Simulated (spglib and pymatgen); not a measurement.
**Ba₂DyMoO₆ structure problem**

An unreduced description of a crystal follows.

```xyz
10
Lattice="5.4638 1.3757 -2.1033 4.5176 1.0550 3.8273 -7.3734 -7.0296 10.6411" Properties=species:S:1:pos:R:3 pbc="T T T"
Ba     5.7532    -1.0846     6.5718
Ba     2.0665    -4.5993    11.8924
Dy     3.9099    -2.8420     9.2321
Mo     7.5966     0.6728     3.9115
O      0.8400    -2.2097     5.7270
O     -3.0016    -5.9050    11.0131
O      3.4175    -1.5607     4.7348
O     -0.6152    -5.3476    13.0349
O      2.9711    -1.7120     7.5325
O     -0.1153    -5.1782     9.9020
```

Q: Find the space group, the conventional cell and the occupied Wyckoff positions.

A: Cubic, point group m-3m, Pearson symbol cF40; the primitive cell holds 10 atoms. Sites, in one of the equivalent choices of origin:

Space group Fm-3m (No. 225); a = b = c = 8.5052 Å, α = β = γ = 90.00°

```tsv
atom	site	symmetry	x	y	z
Ba	8c	-43m	0.2500	0.2500	0.2500
Dy	4b	m-3m	0.5000	0.5000	0.5000
Mo	4a	m-3m	0.0000	0.0000	0.0000
O	24e	4m.m	0.0000	0.0000	0.2359
```

The structure is the DFT-relaxed one (GGA, GGA+U or r2SCAN) of Materials Project entry mp-1206026. By spglib and pymatgen, symprec 0.01 Å.
